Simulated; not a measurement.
# The 2H-HfCl2 bilayer (2H stacking) under a gate

How does the 2H-HfCl2 bilayer (2H stacking) take up charge from its gate?

Method: plane-wave DFT, PBE-D3(BJ), built-in PAW.

### Step 1. The starting structure

The cell holds 6 atoms: 4 Cl and 2 Hf. Cell: a = 3.561 Å, b = 3.561 Å, c = 51.217 Å, α = 90.0°, β = 90.0°, γ = 120.0°. Regions: layer 1: 2H-HfCl2, 3 atoms (2 Cl and 1 Hf); layer 2: 2H-HfCl2, 3 atoms (2 Cl and 1 Hf). Vacuum lies along c.

### Step 2. Relaxing the slab

The starting cell is a guess, so the in-plane lattice and the atoms are relaxed first, with the slab cut off from its images along the normal.

Input file input.yaml:

```yaml
crystal:
  lattice:
    - [3.5607, 0.0, 0.0]
    - [-1.78035, 3.0836566553, 0.0]
    - [0.0, 0.0, 51.2169069182]
  atoms:
    - { symbol: Cl, position: [0.3333333333, 0.6666666667, 0.4012346945] }
    - { symbol: Hf, position: [0.0, 0.0, 0.4354856252] }
    - { symbol: Cl, position: [0.3333333333, 0.6666666667, 0.4697365559] }
    - { symbol: Cl, position: [0.0, 0.0, 0.5302634441] }
    - { symbol: Hf, position: [0.3333333333, 0.6666666667, 0.5645143748] }
    - { symbol: Cl, position: [0.0, 0.0, 0.5987653055] }
  periodic: [true, true, false]
kpoints:
  mp_grid: { grid: [12, 12, 1] }
hamiltonian:
  xc: pbe
  dispersion: d3bj
scf:
  occupations: { method: fermi_dirac, width: 0.05 }
  convergence: { dr2_threshold: 1.0e-09 }
relax:
  f_tol: 0.004
  max_steps: 90
  cell: {}
output:
  write_potential: true
  write_density: true
  volumetric_format: npy
```

Run with:

```bash
> dft run input.yaml --threads 4 --pin off --max-ram 16384MiB --backend cpu --events-out ev --progress --plain --runs-dir out
```

The runs that follow: gated layer, added electrons 0, start network; gated layer, added electrons 1×10¹³ per cm², start atoms; gated layer, added electrons 3×10¹³ per cm², start atoms; gated layer, added electrons 6×10¹³ per cm², start atoms; gated layer, added electrons 10×10¹³ per cm², start atoms; gated layer, added electrons -1×10¹³ per cm², start atoms; gated layer, added electrons -3×10¹³ per cm², start atoms; gated layer, added electrons -6×10¹³ per cm²; gated layer, added electrons -10×10¹³ per cm²; the series together; varying the input; A changed input. Settings of the main run: cutoff 420 eV, 48×48×1 k-mesh, Fermi-Dirac occupations, smearing width 0.02585 eV, 2 layers, stack 2H-HfCl2 bilayer (2H stacking), gates one, above, added electrons 0, PAW set soft 2, distance from the layer to a gate 5 Å.

Q: Predict the gate voltage at 10×10¹³ holes per cm².

Putting 10×10¹³ holes per cm² on the layer takes -8.55 V on the gate; how far the Fermi level moves against the bands is taken for single layers without spin and with an even electron count alone. Between the first holes and the first electrons the voltage runs over 2.42 V: the drop across the plates for that charge, plus the way of the Fermi level through the region of the 0.85 eV gap. The zero of the voltage lies where the smearing puts the uncharged Fermi level. Few carriers sample few k-points, so the slopes at the lowest densities depend on the mesh and on the temperature.

```
gap with uncharged gates                    : 0.845 eV
gate voltage at 10×10¹³ holes per cm²       : -8.55 V
gate voltage at 10×10¹³ electrons per cm²   : +7.63 V
total capacitance near 8×10¹³ holes per cm² : 1.96 µF/cm²
```

The gates are charged sheets behind model barriers, not atoms. Spin-orbit coupling is left out, which matters for the bands of elements this heavy.

Wall times in the study that this comes from, which may hold more runs than are used here (PBE-D3(BJ), HfCl2, 6 atoms, cutoff 420 eV), all on 4 threads of Arm Neoverse V1, shared host:

| run | charge | k-mesh | runs | wall time |
| --- | --- | --- | --- | --- |
| cell relaxation | 0 | 12×12×1 | 1 | 73 s |
| SCF, bands and DOS | 0 | 48×48×1 | 1 | 3.8 min |
| SCF | -0.009525 | 48×48×1 | 1 | 4.2 min |
| SCF | -0.028576 | 48×48×1 | 1 | 3.9 min |
| SCF | -0.057152 | 48×48×1 | 1 | 4.4 min |
| SCF | -0.095253 | 48×48×1 | 1 | 4.2 min |
| SCF | +0.009525 | 48×48×1 | 1 | 4.3 min |
| SCF | +0.028576 | 48×48×1 | 1 | 4.1 min |
| SCF, bands and DOS | +0.057152 | 48×48×1 | 1 | 4.7 min |
| SCF, bands and DOS | +0.095253 | 48×48×1 | 1 | 4.9 min |
| SCF (altered settings) | -0.009525 | 48×48×1 | 2 | 4.2 min each |

[Logs are printed without paths, hosts, clocks, repeated set-up lines and the standing remarks that a program may print on its own settings, such as how far it seeks lower states.]

[Hosts, paths, dates, database ids (printed as entryN), source tags and the programs' standing remarks are cut or masked in the printed files.]

[Maps of the electrostatic potential energy from the program leave out the sawtooth potential of an applied field or a dipole correction, so their vacuum need not be flat; planar profiles and work functions include it.]
